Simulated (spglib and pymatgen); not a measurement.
CsInF$_{3}$: cubic, a = 9.3857 Å, b = 9.3857 Å, c = 9.3857 Å, α = 90.00°, β = 90.00°, γ = 90.00°.

Task: Compute d for (-1 -1 3) and (-2 1 3) and their interplanar angle.

Result: d(-1 -1 3) = 2.830 Å, d(-2 1 3) = 2.508 Å, angle between normals 36.3°; both lie in the zone [-2 -1 -1].

Task: Compute d for (-1 3 -2) and (3 3 -2) and their interplanar angle.

Result: d(-1 3 -2) = 2.508 Å, d(3 3 -2) = 2.001 Å, angle between normals 55.3°; both lie in the zone [0 -2 -3].

Task: Compute d for (323) and (113) and their interplanar angle.

Result: d(323) = 2.001 Å, d(113) = 2.830 Å, angle between normals 25.8°; both lie in the zone [3 -6 1].

The structure is the DFT-relaxed one (GGA, GGA+U or r2SCAN) of Materials Project entry mp-1112960. (spglib and pymatgen; tolerance 0.01 Å.)
